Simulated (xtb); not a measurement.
Someone meant to run GFN2-xTB in xtb on C7H15Te, charge +1, singlet, geometry from GFN2-xTB (a state made from the parent by changing its charge), atoms displaced at random by about 0.06 Å a coordinate.

The xtb input:
```
$ xtb mol.xyz --gfn 2 --chrg 1 --uhf 0 --ohess --iterations 3 --json

# file mol.xyz
23

C      1.55253468     1.99958215    -0.08717537
C      1.76243598     0.57148756     0.18622561
C      3.16278803     0.04274462     0.19334177
Te     0.26772662    -0.71419990     0.00330920
C     -1.65171098     0.34346316    -0.20370686
C     -1.67512998     1.17872797    -1.51590383
C     -2.72354153    -0.76690928    -0.42111200
C     -1.93223140     1.10003839     1.14602099
H      0.67607448     2.42338387     0.37781067
H      1.67704732     2.34216506    -0.99891723
H      2.49111094     2.57633642     0.40052905
H      3.80928408     0.46806668    -0.48280546
H      3.55713398     0.35840039     1.30525643
H      3.13240791    -0.96353808     0.23027235
H     -1.39164221     0.63237221    -2.25775203
H     -0.88487375     2.02984868    -1.31996735
H     -2.61414810     1.61682884    -1.56051679
H     -2.66318093    -1.39223106     0.52199761
H     -3.75602464    -0.43662212    -0.40332131
H     -2.38296014    -1.27403480    -1.19295976
H     -2.99052450     1.63574583     0.90744094
H     -1.98872538     0.45864007     1.92987919
H     -1.29484697     1.94684491     1.29324093
```

It wrote (shortened):

```
          :  Broyden damping             0.4000000          :
          :  net charge                          1          :
          :  unpaired electrons                  0          :
          ...................................................

 iter      E             dE          RMSdq      gap      omega  full diag
   1    -25.2882267 -0.252882E+02  0.389E+00    3.50       0.0  T
   2    -23.5510544  0.173717E+01  0.744E+00    2.95       1.0  T
   3    -25.5346619 -0.198361E+01  0.220E+00    2.51       1.0  T

   *** convergence criteria cannot be satisfied within 3 iterations ***

         #    Occupation            Energy/Eh            Energy/eV
      -------------------------------------------------------------
         1        2.0000           -1.0623568             -28.9082
       ...           ...                  ...                  ...
        18        2.0000           -0.6192257             -16.8500
        19        2.0000           -0.6140452             -16.7090
        20        2.0000           -0.6087597             -16.5652
        21        2.0000           -0.5983517             -16.2820
        22        2.0000           -0.5880052             -16.0004
ERROR STOP

Error termination. Backtrace:
        23        2.0000           -0.5819568             -15.8359
        24        2.0000           -0.5800191             -15.7831 (HOMO)
        25                         -0.4879241             -13.2771 (LUMO)
        26                         -0.3916720             -10.6579
        27                         -0.3469367              -9.4406
        28                         -0.1929746              -5.2511
        29                         -0.1845520              -5.0219
       ...                                ...                  ...
        52                          0.5572775              15.1643
      -------------------------------------------------------------
                  HL-Gap            0.0920951 Eh            2.5060 eV
             Fermi-level           -0.5339716 Eh          -14.5301 eV

########################################################################
[ERROR] Program stopped due to fatal error
-3- Single point calculation terminated
-2- xtb_calculator_singlepoint: Electronic structure method terminated
-1- scf: Self consistent charge iterator did not converge
########################################################################

abnormal termination of xtb
```

**Question.** Diagnose this run.

**Answer.** --iterations 3 is too few SCF cycles. The run doesn't converge: `-1- scf: Self consistent charge iterator did not converge`. Mend: leave the default.
```diff
-$ xtb mol.xyz --gfn 2 --chrg 1 --uhf 0 --ohess --iterations 3 --json
+$ xtb mol.xyz --gfn 2 --chrg 1 --uhf 0 --ohess --json
```
The mended run converges to -25.26571 Eh.
